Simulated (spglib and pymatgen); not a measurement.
## SnS: a form to analyse

An unreduced description of a crystal follows.

```
CELL_PARAMETERS angstrom
     -4.25094   -22.71096     2.01055
      0.85733   -21.88128     4.85046
      1.96612   -20.97838     8.72764
ATOMIC_POSITIONS crystal
  S  0.50543 0.52224 0.57212
  S  0.00543 0.11870 0.57212
  Sn 0.45451 0.68648 0.57212
  Sn 0.95451 0.05630 0.57212
```

Find the space group, the conventional cell and the occupied Wyckoff positions.

Orthorhombic, point group mm2, Pearson symbol oS8; the primitive cell holds 4 atoms. Sites, in one of the equivalent choices of origin:

Space group Aem2 (No. 39); a = 22.4288 Å, b = 5.7845 Å, c = 5.9032 Å, α = 90.00°, β = 90.00°, γ = 90.00°

```json
[
 {"atom": "Sn", "site": "4c", "symmetry": ".m.", "x": "0.4349", "y": "0.2500", "z": "0.0085"},
 {"atom": "S", "site": "4c", "symmetry": ".m.", "x": "0.4518", "y": "0.2500", "z": "0.4575"}
]
```

Coordinates from mp-554134 of the Materials Project (computed, not measured). Analysis: spglib and pymatgen, 0.01 Å.
